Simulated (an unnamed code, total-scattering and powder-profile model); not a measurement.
# Two scans of Cs2SrSi2

Space group I4/mmm (no. 139), a = 4.8001 Å, c = 15.5975 Å.

```
site  atom    x    y       z
  4d    Cs  1/2    0     1/4
  2a    Sr    0    0       0
  4e    Si  1/2  1/2  0.0720
```

The structure is made up (other elements in a known structure type) and was relaxed with DFT (PBEsol) in that symmetry; it need not be stable.

Simulated profile: kinematic lines, pseudo-Voigt shape with a Gaussian part from the instrument and a Lorentzian part 0.9λ/(D cos θ) + 4ε tan θ from the sample; no absorption or asymmetry.

Set-up: Co Kα1+Kα2 X-rays, λ = 1.789 Å (Kα1); 5° to 60° in steps of 0.013°; instrument width H² = U tan²θ + V tan θ + W with U = 0.0236, V = -0.00183, W = 0.00864 deg²; strongest peak 10000 counts, Poisson noise, background 0.5 % of it at low angle.

Reference scan (large, strain-free, randomly oriented crystallites), peaks as picked:

| 2θ (°) | height | FWHM (°) |
| --- | --- | --- |
| 13.180 | 35.7 | 0.102 |
| 22.506 | 2.3 | 0.130 |
| 26.541 | 39.1 | 0.121 |
| 29.414 | 5.7 | 0.130 |
| 30.576 | 5.7 | 0.136 |
| 33.418 | 100.0 | 0.137 |
| 40.009 | 5.7 | 0.159 |
| 40.266 | 4.4 | 0.123 |
| 40.907 | 11.8 | 0.152 |
| 43.773 | 22.1 | 0.166 |
| 45.909 | 4.3 | 0.167 |
| 49.754 | 0.5 | 0.193 |
| 51.378 | 13.1 | 0.191 |
| 51.913 | 16.4 | 0.185 |
| 52.545 | 3.0 | 0.190 |
| 53.598 | 1.7 | 0.131 |
| 54.624 | 2.8 | 0.184 |

Second sample, same set-up:

```csv
2θ (°),height,FWHM (°)
13.165,31.5,0.683
22.474,2.7,0.629
26.542,37.0,0.710
29.428,8.0,0.411
30.622,8.3,0.547
33.432,100.0,0.806
40.914,15.7,1.457
43.796,24.3,0.857
45.910,5.8,0.558
51.834,26.1,1.418
54.629,4.4,0.410
```

Picked widths are read at half the prominence, so those of peaks with close neighbours or at the end of the range are artefacts.

With this source every line has a Kα2 partner of half the height 0.246° tan θ higher; where the pair is resolved both are picked and the widths read narrow. Widths of the Kα1 components of isolated lines, as a doublet fit would give them without noise (reference, second sample): 002 0.093° and 0.686°, 101 0.096° and 0.732°, 004 0.098° and 0.753°, 112 0.101° and 0.793°, 200 0.108° and 0.861°, 202 0.110° and 0.877°.

Q: Name the cause of the difference and estimate its size.

The peaks are wider. Take the Kα1 widths H, against H₀ of the reference:

| hkl | 2θ (°) | H (°) | H₀ (°) | β cos θ (10⁻³) | 4 sin θ |
| --- | --- | --- | --- | --- | --- |
| 002 | 13.17 | 0.686 | 0.093 | 11.666 | 0.459 |
| 101 | 22.49 | 0.732 | 0.096 | 12.308 | 0.780 |
| 004 | 26.52 | 0.753 | 0.098 | 12.584 | 0.918 |
| 112 | 33.41 | 0.793 | 0.101 | 13.048 | 1.150 |
| 200 | 43.76 | 0.861 | 0.108 | 13.731 | 1.491 |
| 202 | 45.90 | 0.877 | 0.110 | 13.870 | 1.560 |

With β = H − H₀²/H in radians, a Williamson–Hall line β cos θ = 0.9λ/D + 4ε sin θ has intercept 10.747×10⁻³ and slope 2.001×10⁻³, so D ≈ 15 nm and ε ≈ 0.0020.

The simulation used crystallites of 15 nm and microstrain 0.002.

Run time: 43 s on 4 threads of Arm Neoverse V1, shared host (unnamed code, cell relaxation, PBEsol, Cs2SrSi2, 5 atoms, k-mesh 7×7×7, cutoff 420 eV).

[Logs are printed without paths, hosts, clocks, repeated set-up lines and the standing remarks that a program may print on its own settings, such as how far it seeks lower states.]

[A formula made up here can match a known compound.]
